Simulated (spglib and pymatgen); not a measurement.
Space group I4/mmm (No. 139); a = b = 4.2086 Å, c = 9.7386 Å, α = β = γ = 90.00°

```tsv
atom	site	symmetry	x	y	z
Ce	2a	4/mmm	0.0000	0.0000	0.0000
Si	4e	4mm	0.0000	0.0000	0.3672
Os	4d	-4m2	0.0000	0.5000	0.2500
```

### Question
Compute the powder pattern for Cu Kα radiation (λ = 1.54184 Å).

### Answer
Simulated powder pattern, Cu Kα, λ = 1.54184 Å (kinematic, ideal powder, no thermal factors, no anomalous dispersion; the 30 strongest lines at most, above 1 %, up to 2θ = 90°):

```csv
2θ (°),d (Å),I/Imax (%),hkl
18.22,4.869,29,(002)
23.02,3.863,11,(101)
30.03,2.976,9.8,(110)
34.91,2.570,13,(103)
35.35,2.539,100,(112)
36.92,2.435,18,(004)
42.98,2.104,37,(200)
47.04,1.932,11,(202)
48.30,1.884,15,(114)
49.31,1.848,2.9,(211)
51.72,1.768,3.5,(105)
56.52,1.628,6.5,(213)
56.71,1.623,1.4,(006)
57.92,1.592,20,(204)
62.41,1.488,12,(220)
65.51,1.425,19,(116)
65.61,1.423,4.2,(222)
69.44,1.353,2.9,(215)
70.80,1.331,2.0,(310)
73.55,1.288,1.5,(303)
73.72,1.285,2.6,(206)
73.81,1.284,24,(312)
74.77,1.270,9.7,(224)
78.59,1.217,3.2,(008)
82.62,1.168,6.5,(314)
86.35,1.127,1.3,(118)
89.15,1.098,1.9,(323)
89.31,1.097,1.7,(226)
```

Structure: Materials Project mp-4767, relaxed with DFT. Analysis: spglib and pymatgen, 0.01 Å.
